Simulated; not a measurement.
DFT, PBE, plane waves, the program's default PAW files: unreconstructed Si(100) slab of 6 layers, 1x1, O adatom, atoms displaced (Si6O), unrelaxed, 7 atoms. Basis and mesh were picked for this test and aren't claimed converged.

```json
{
 "cell": "3.84, 3.84, 18.39 Å; 90, 90, 90°",
 "distance_to_the_nearest_atom": "2.05 to 2.39 Å",
 "task": "single point",
 "k mesh": "6×6×1",
 "hamiltonian.xc": "pbe",
 "kind_of_files": "paw",
 "scf.occupations.method": "fermi_dirac",
 "scf.occupations.width": "0.1 eV",
 "scf.initial_density.chi_scale": "0.1",
 "output.forces": "true",
 "binding of workers (--pin)": "off",
 "k-point pools (--kpoint-pools)": "1",
 "memory maximum (--max-ram)": "8GiB",
 "accuracy": "medium (default)",
 "basis.precision": "auto (default)",
 "basis.xc_grid": "2 (default)",
 "scf.eigensolver.kind": "auto (default)",
 "scf.convergence.dr2_threshold": "1e-07 (default)",
 "scf.lower_state_search": "light (default)",
 "k-points after symmetry": "20",
 "bands_at_the_start": "22",
 "electrons": "30",
 "plane waves at Γ": "5333",
 "cutoff (eV)": "420",
 "FFT grid": "27×27×125",
 "symmetry_operations": "1"
}
```

One run each.

All on 4 threads. Base settings, kept where nothing else is said: scf.mixing.algorithm = auto (default), scf.mixing.preconditioner = auto (default), scf.algorithm = auto (default) (scf.mixing.beta, scf.mixing.ndim, scf.mixing.q_tf not set). The settings tried:…
- scf.mixing.algorithm = broyden, scf.mixing.beta = 1
- scf.mixing.algorithm = msr1
- scf.mixing.algorithm = broyden, scf.mixing.beta = 0.7
- scf.mixing.algorithm = anderson, scf.mixing.ndim = 1
- scf.mixing.algorithm = broyden, scf.mixing.preconditioner = none
- scf.mixing.algorithm = anderson
- scf.mixing.preconditioner = local_kerker
- scf.mixing.algorithm = anderson, scf.mixing.ndim = 4
- scf.mixing.preconditioner = kerker_dos
- scf.mixing.preconditioner = ldos
- the base settings
- scf.mixing.ndim = 16
- scf.algorithm = direct_min
- scf.mixing.algorithm = anderson, scf.mixing.ndim = 16
- scf.mixing.algorithm = broyden, scf.mixing.preconditioner = kerker
- scf.mixing.algorithm = broyden, scf.mixing.beta = 0.1
- scf.mixing.algorithm = broyden, scf.mixing.beta = 0.3
- scf.mixing.algorithm = broyden, scf.mixing.preconditioner = kerker, scf.mixing.q_tf = 1.5 1/Å
- scf.mixing.algorithm = broyden, scf.mixing.preconditioner = kerker, scf.mixing.q_tf = 0.5 1/Å
- scf.mixing.preconditioner = kerker
- scf.mixing.preconditioner = none
- scf.mixing.ndim = 4
- scf.mixing.algorithm = broyden

Q: Which settings need the fewest SCF iterations (all cycles of the run, searches included), which the most, and do any fail to converge?

A: Fewest SCF iterations (all cycles of the run, searches included): scf.algorithm = direct_min (10). Most among those that reach the base run's result: scf.mixing.algorithm = anderson, scf.mixing.ndim = 1 (46); scf.mixing.algorithm = broyden, scf.mixing.beta = 0.1 (45). All converged.

| setting | SCF iterations (all cycles of the run, searches included) | applications of H to a band | end |
|---|---|---|---|
| scf.algorithm = direct_min | 10 | 78914 | converged |
| the base settings | 17 | 40010 | converged |
| scf.mixing.algorithm = msr1 | 17 | 40010 | converged |
| scf.mixing.algorithm = broyden | 17 | 45424 | converged |
| scf.mixing.preconditioner = local_kerker | 17 | 29106 | converged |
| scf.mixing.preconditioner = ldos | 17 | 40010 | converged |
| scf.mixing.algorithm = broyden, scf.mixing.beta = 1 | 17 | 45424 | converged |
| scf.mixing.ndim = 4 | 17 | 39566 | converged |
| scf.mixing.algorithm = anderson | 19 | 46807 | converged |
| scf.mixing.algorithm = broyden, scf.mixing.beta = 0.7 | 19 | 43777 | converged |
| scf.mixing.algorithm = anderson, scf.mixing.ndim = 4 | 19 | 52678 | converged |
| scf.mixing.algorithm = anderson, scf.mixing.ndim = 16 | 19 | 48933 | converged |
| scf.mixing.ndim = 16 | 20 | 41199 | converged |
| scf.mixing.algorithm = broyden, scf.mixing.beta = 0.3 | 21 | 30526 | converged |
| scf.mixing.algorithm = broyden, scf.mixing.preconditioner = kerker, scf.mixing.q_tf = 0.5 1/Å | 21 | 34253 | converged |
| scf.mixing.preconditioner = kerker_dos | 22 | 26189 | converged |
| scf.mixing.preconditioner = none | 23 | 50880 | converged |
| scf.mixing.algorithm = broyden, scf.mixing.preconditioner = kerker, scf.mixing.q_tf = 1.5 1/Å | 25 | 29848 | converged |
| scf.mixing.algorithm = broyden, scf.mixing.preconditioner = none | 27 | 51494 | converged |
| scf.mixing.algorithm = broyden, scf.mixing.preconditioner = kerker | 27 | 31340 | converged |
| scf.mixing.preconditioner = kerker | 31 | 33557 | converged |
| scf.mixing.algorithm = broyden, scf.mixing.beta = 0.1 | 45 | 58679 | converged |
| scf.mixing.algorithm = anderson, scf.mixing.ndim = 1 | 46 | 1378361 | converged |

An iteration's cost differs between solvers, so these counts don't give the time.

Keys are those of the program.
